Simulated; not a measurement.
Worked sum: energy of the reaction between neutral defects in Ta (bcc, Im-3m)

Consider the energy of the reaction between neutral defects in Ta (bcc, Im-3m). Reaction: cell B + 1/5 Ta2O5 (Pmmn) → cell A + 2/5 Ta (bcc). The sign is products less reactants.

A: a supercell of 54 sites of Ta (bcc, Im-3m) with O off the lattice sites (6 Ta at 2.02–2.32 Å); N off the lattice sites (6 Ta at 2.01–2.27 Å); the closest two of these centres are 3.2 Å apart; spin state with PBE: run without spin.

B: a supercell of 54 sites of Ta (bcc, Im-3m) with N off the lattice sites (6 Ta at 2.02–2.24 Å); spin state with PBE: run without spin.

Ta2O5 (Pmmn), 14 atoms in the cell; this is a cell whose start was taken from, or built on, an entry of a structure database, and that this text hasn't matched to a measured one.

Method: PAW, neutral cells at 0 K with nuclei at rest, on structures from PBE. The program runs with its default PAW set. Other levels take these structures. The lattices are those relaxed with PBE, so at other levels the solids can be strained, which adds to the spread. Larger cells are relaxed from a start prepared with the learned potential CHGNet, on a coarser mesh till forces fall under 0.03 eV/Å, which some starts already meet. A dispersion term (D3(BJ), or D4 for r2SCAN) was computed beside these levels and is taken off wherever the name lacks it. Space groups of crystals are read within 0.01 Å. The runs are scalar-relativistic, without spin-orbit coupling. Cell A has symmetry Pmm2 within 0.02 Å and got no random move, so less symmetric positions, which may lie lower, weren't tried. Cell B has symmetry P4/mmm within 0.02 Å and got no random move, so less symmetric positions, which may lie lower, weren't tried.

Total energies of the cells in eV, at zero smearing width. They compare only within one column; the weights balance every element.

```json
[
 {"cell": "A: Ta:N_i + O_i", "atoms": "56", "weight": "+1", "PBE": "-537296.24856", "PBE+D3(BJ)": "-537332.15952"},
 {"cell": "B: Ta:N_i", "atoms": "55", "weight": "−1", "PBE": "-536727.97088", "PBE+D3(BJ)": "-536763.56519"},
 {"cell": "Ta (bcc)", "atoms": "54", "weight": "+1/135", "PBE": "-536341.47696", "PBE+D3(BJ)": "-536376.67228"},
 {"cell": "Ta2O5 (Pmmn)", "atoms": "14", "weight": "−1/10", "PBE": "-45418.41885", "PBE+D3(BJ)": "-45420.85235"}
]
```

PBE: (-537296.24856) − (-536727.97088) + 1/135 × (-536341.47696) − 1/10 × (-45418.41885) = 0.664 eV.

PBE+D3(BJ): (-537332.15952) − (-536763.56519) + 1/135 × (-536376.67228) − 1/10 × (-45420.85235) = 0.330 eV.

What follows from the PBE value: Per mole of the reaction as written, 0.664 eV × 96.485 = 64.1 kJ.
